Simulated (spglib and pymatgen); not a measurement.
CaGe₂O₅ structure problem

Space group C2/c (No. 15); a = 6.5634 Å, b = 8.8060 Å, c = 6.8958 Å, α = 90.00°, β = 113.19°, γ = 90.00°

| atom | site | symmetry | x | y | z |
|---|---|---|---|---|---|
| Ca | 4e | 2 | 0.0000 | 0.6710 | 0.2500 |
| Ge | 4e | 2 | 0.0000 | 0.3151 | 0.2500 |
| Ge | 4a | -1 | 0.0000 | 0.0000 | 0.0000 |
| O | 8f | 1 | 0.1051 | 0.2020 | 0.1012 |
| O | 8f | 1 | 0.3066 | 0.0598 | 0.5734 |
| O | 4e | 2 | 0.0000 | 0.0687 | 0.7500 |

Q: Compute the powder pattern for neutron radiation (λ = 1.5401 Å).

A: Simulated powder pattern, neutron, λ = 1.5401 Å (kinematic, ideal powder, no thermal factors, coherent scattering alone; the 30 strongest lines at most, above 1 %, up to 2θ = 90°):

```json
[
 {"2θ (°)": "17.80", "d (Å)": "4.977", "I/Imax (%)": "40", "hkl": "(110)"},
 {"2θ (°)": "26.08", "d (Å)": "3.413", "I/Imax (%)": "30", "hkl": "(111)"},
 {"2θ (°)": "28.01", "d (Å)": "3.182", "I/Imax (%)": "100", "hkl": "(-1 1 2)"},
 {"2θ (°)": "29.58", "d (Å)": "3.017", "I/Imax (%)": "68", "hkl": "(200)"},
 {"2θ (°)": "33.92", "d (Å)": "2.640", "I/Imax (%)": "42", "hkl": "(130)"},
 {"2θ (°)": "34.12", "d (Å)": "2.625", "I/Imax (%)": "38", "hkl": "(-2 2 1)"},
 {"2θ (°)": "34.84", "d (Å)": "2.572", "I/Imax (%)": "51", "hkl": "(022)"},
 {"2θ (°)": "39.12", "d (Å)": "2.300", "I/Imax (%)": "90", "hkl": "(131)"},
 {"2θ (°)": "42.67", "d (Å)": "2.116", "I/Imax (%)": "28", "hkl": "(-3 1 1)"},
 {"2θ (°)": "43.47", "d (Å)": "2.080", "I/Imax (%)": "28", "hkl": "(041)"},
 {"2θ (°)": "46.25", "d (Å)": "1.961", "I/Imax (%)": "35", "hkl": "(310)"},
 {"2θ (°)": "46.42", "d (Å)": "1.954", "I/Imax (%)": "31", "hkl": "(-2 2 3)"},
 {"2θ (°)": "52.80", "d (Å)": "1.732", "I/Imax (%)": "24", "hkl": "(-2 4 2)"},
 {"2θ (°)": "53.65", "d (Å)": "1.706", "I/Imax (%)": "85", "hkl": "(222)+(-2 0 4)"},
 {"2θ (°)": "54.72", "d (Å)": "1.675", "I/Imax (%)": "33", "hkl": "(-1 1 4)"},
 {"2θ (°)": "55.31", "d (Å)": "1.659", "I/Imax (%)": "93", "hkl": "(330)"},
 {"2θ (°)": "58.95", "d (Å)": "1.565", "I/Imax (%)": "79", "hkl": "(-1 5 2)"},
 {"2θ (°)": "60.34", "d (Å)": "1.532", "I/Imax (%)": "29", "hkl": "(-4 2 2)"},
 {"2θ (°)": "60.68", "d (Å)": "1.524", "I/Imax (%)": "35", "hkl": "(043)"},
 {"2θ (°)": "62.92", "d (Å)": "1.475", "I/Imax (%)": "76", "hkl": "(-1 3 4)"},
 {"2θ (°)": "65.28", "d (Å)": "1.428", "I/Imax (%)": "35", "hkl": "(152)"},
 {"2θ (°)": "66.60", "d (Å)": "1.403", "I/Imax (%)": "93", "hkl": "(-4 0 4)"},
 {"2θ (°)": "69.34", "d (Å)": "1.354", "I/Imax (%)": "66", "hkl": "(-3 5 2)"},
 {"2θ (°)": "71.39", "d (Å)": "1.320", "I/Imax (%)": "30", "hkl": "(260)"},
 {"2θ (°)": "74.94", "d (Å)": "1.266", "I/Imax (%)": "49", "hkl": "(134)"},
 {"2θ (°)": "78.35", "d (Å)": "1.219", "I/Imax (%)": "25", "hkl": "(204)"},
 {"2θ (°)": "81.46", "d (Å)": "1.180", "I/Imax (%)": "37", "hkl": "(-5 3 3)"},
 {"2θ (°)": "87.07", "d (Å)": "1.118", "I/Imax (%)": "40", "hkl": "(172)"},
 {"2θ (°)": "87.26", "d (Å)": "1.116", "I/Imax (%)": "39", "hkl": "(530)"},
 {"2θ (°)": "87.77", "d (Å)": "1.111", "I/Imax (%)": "33", "hkl": "(-2 2 6)"}
]
```

The structure is the DFT-relaxed one (GGA, GGA+U or r2SCAN) of Materials Project entry mp-3707. By spglib and pymatgen, symprec 0.01 Å.
